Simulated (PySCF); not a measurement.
Gas-phase reaction: 3 GaH + 4 HCl + N₂ ⇌ 2 GaCl₂NH₂ + GaH₃

Method: PySCF energies plus ideal-gas RRHO corrections (1 bar). † marks an energy on the PBE0/def2-TZVP geometry and frequencies. MP2 and CCSD(T) freeze the core. All species are closed-shell singlets. Ga: all electrons, no relativistic terms. GaH, GaCl₂NH₂, GaH₃: computed as isolated molecules; such fragments, hydroxides, amides, oligomers or adducts are transient or little studied in the gas. MP2 isn't extrapolated to the basis-set limit; its ΔH°(298 K) is -874.0 kJ in def2-SVP and -905.8 kJ in def2-TZVPP. CCSD(T) isn't extrapolated to the basis-set limit; its ΔH°(298 K) is -785.6 kJ in def2-SVP and -826.1 kJ in def2-TZVPP. The harmonic model lacks anharmonicity and excited electronic states, which grow with temperature; levels with a mode under 35 cm⁻¹ are left out. Soft modes under 120 cm⁻¹ make the harmonic entropy rough for GaCl₂NH₂.

```tsv
level	ΔE electronic, kJ	ΔH°(298 K), kJ	ΔS°(298 K), J/K	ΔG°(1600 K), kJ
CCSD(T)/def2-SVP†	-846	-786	-622	185
HF/def2-TZVP†	-812	-751	-622	220
MP2/def2-TZVPP†	-966	-906	-622	65
PBE/def2-TZVP†	-856	-796	-622	175
LDA/def2-TZVP†	-1056	-996	-622	-25
```
ΔH° is lowest at LDA/def2-TZVP† and highest at HF/def2-TZVP†. No reference value is set beside these.
